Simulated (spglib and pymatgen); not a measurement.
ZrAsRu in P-62m

```cif
data_As3Ru3Zr3
_chemical_formula_sum 'Zr3 As3 Ru3'
_space_group_name_H-M_alt 'P-62m'
_space_group_IT_number 189
_space_group_name_Hall 'P -6 -2'
_cell_length_a 6.60139
_cell_length_b 6.60139
_cell_length_c 3.91891
_cell_angle_alpha 90.000
_cell_angle_beta 90.000
_cell_angle_gamma 120.000
loop_
_atom_site_label
_atom_site_type_symbol
_atom_site_symmetry_multiplicity
_atom_site_Wyckoff_symbol
_atom_site_fract_x
_atom_site_fract_y
_atom_site_fract_z
_atom_site_occupancy
Zr1 Zr 3 g 0.41806 0.41806 0.50000 1
As1 As 1 b 0.00000 0.00000 0.50000 1
As2 As 2 c 0.33333 0.66667 0.00000 1
Ru1 Ru 3 f 0.00000 0.24373 0.00000 1
```

What layers does a cut along (110) meet, and what is the surface unit cell?

Surface mesh 3.919 Å × 11.434 Å, angle 90.0°, area 44.81 Å². The stacking repeats (up to a lateral shift) every 3.301 Å. Layers (atoms within 0.1 Å grouped), per mesh:

```json
[
 {"layer": "1", "height (Å)": "0.00", "atoms": "Ru", "gap to next (Å)": "0.23"},
 {"layer": "2", "height (Å)": "0.23", "atoms": "Zr2", "gap to next (Å)": "0.84"},
 {"layer": "3", "height (Å)": "1.07", "atoms": "Zr", "gap to next (Å)": "0.54"},
 {"layer": "4", "height (Å)": "1.61", "atoms": "As3", "gap to next (Å)": "0.80"},
 {"layer": "5", "height (Å)": "2.41", "atoms": "Ru2", "gap to next (Å)": "0.89"}
]
```

Structure: Materials Project mp-8221, relaxed with DFT. (spglib and pymatgen; tolerance 0.01 Å.)
